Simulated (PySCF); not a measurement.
Gas-phase reaction: 2 BHCl2 + 3 H2 ⇌ 2 BH2 + 4 HCl

Energies from PySCF, thermal terms from the rigid-rotor harmonic-oscillator model, ideal gas at 1 bar. † marks an energy on the PBE0/def2-TZVP geometry and frequencies; other levels use their own. Open shells (unrestricted): BH2 (multiplicity 2); the rest are closed-shell singlets.

ωB97X-V/def2-TZVP† gives ΔH°(298 K) = 786 kJ.

Question: What do LDA/def2-TZVP†, PBE/def2-SVP, M06-2X/def2-TZVP† give?

Answer: LDA/def2-TZVP†: 869 kJ; PBE/def2-SVP: 834 kJ; M06-2X/def2-TZVP†: 796 kJ. For scale, ΔH°(298 K) is 786 kJ at this level, 800 kJ at ωB97M-V/def2-TZVP†, and runs from 610 to 869 kJ over the 20 levels computed.
